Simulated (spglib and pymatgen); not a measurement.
```yaml
crystal:
  lattice:
    - [0.00000, 4.27752, 4.27752]
    - [4.27752, 0.00000, 4.27752]
    - [4.27752, 4.27752, 0.00000]
  atoms:
    - { symbol: K, position: [0.75000, 0.75000, 0.75000] }
    - { symbol: K, position: [0.25000, 0.25000, 0.25000] }
    - { symbol: Na, position: [0.50000, 0.50000, 0.50000] }
    - { symbol: Ir, position: [0.00000, 0.00000, 0.00000] }
    - { symbol: F, position: [0.76228, 0.23772, 0.23772] }
    - { symbol: F, position: [0.23772, 0.76228, 0.76228] }
    - { symbol: F, position: [0.23772, 0.76228, 0.23772] }
    - { symbol: F, position: [0.76228, 0.23772, 0.76228] }
    - { symbol: F, position: [0.23772, 0.23772, 0.76228] }
    - { symbol: F, position: [0.76228, 0.76228, 0.23772] }
```

Problem. Give the reciprocal lattice vectors (with 2π) and the volume of the Brillouin zone.

Solution. rows in 1/Å:
```
-0.7344   0.7344   0.7344
 0.7344  -0.7344   0.7344
 0.7344   0.7344  -0.7344
```

Zone volume 1.585 Å⁻³.

Problem. Reduce the Γ-centred 5×5×5 Monkhorst–Pack mesh by symmetry and time reversal: how many points are left?

Solution. 10 of 125.

The structure is the DFT-relaxed one (GGA, GGA+U or r2SCAN) of Materials Project entry mp-1111884. Worked out with spglib and pymatgen to 0.01 Å.
